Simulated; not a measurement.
cyanogen (C2N2), singlet, at a GFN2-xTB geometry; BLYP-D3BJATM/def2-SV(P).

Here is a job for the program.
Input for the program:
```yaml
crystal:
  periodic: [false, false, false]
  atoms:
    - {symbol: N, position_ang: [-0.00000000, -0.00000000, -1.83510915]}
    - {symbol: C, position_ang: [-0.00000000, -0.00000000, -0.68909940]}
    - {symbol: C, position_ang: [0.00000000, 0.00000000, 0.68909940]}
    - {symbol: N, position_ang: [0.00000000, 0.00000000, 1.83510915]}
basis:
  gaussian:
    orbitals: def2-SV_P_.json
hamiltonian:
  xc: blyp
  dispersion: d3bjatm
```
The basis file holds def2-SV(P) in the JSON format of the Basis Set Exchange.

Task: What does the program print? Leave out banner, timings and long lists.

Result: 
```
Functional definition: BLYP
660 factors; their error is unknown
mean field evaluation 1: about -5041.8496 eV, gradient 4.9e1 eV
mean field evaluation 2: about -5025.1441 eV, gradient 1.0e2 eV
mean field evaluation 4: about -5047.2176 eV, gradient 7.3e-1 eV
mean field evaluation 8: about -5047.1834 eV, gradient 1.5e-1 eV
mean field -5047.18339281 eV, -185.4805685819 hartree, gradient 6.9e-5 eV, S^2 0.000000; 0 other end points of the search recorded, 0 dependent functions left out
reference -5047.18360504 eV, -185.4805763812 hartree; 13, 13 occupied and 43, 43 virtual orbitals, 660 factors
Total energy: -5047.32222728 eV, -185.4856706547 hartree
```
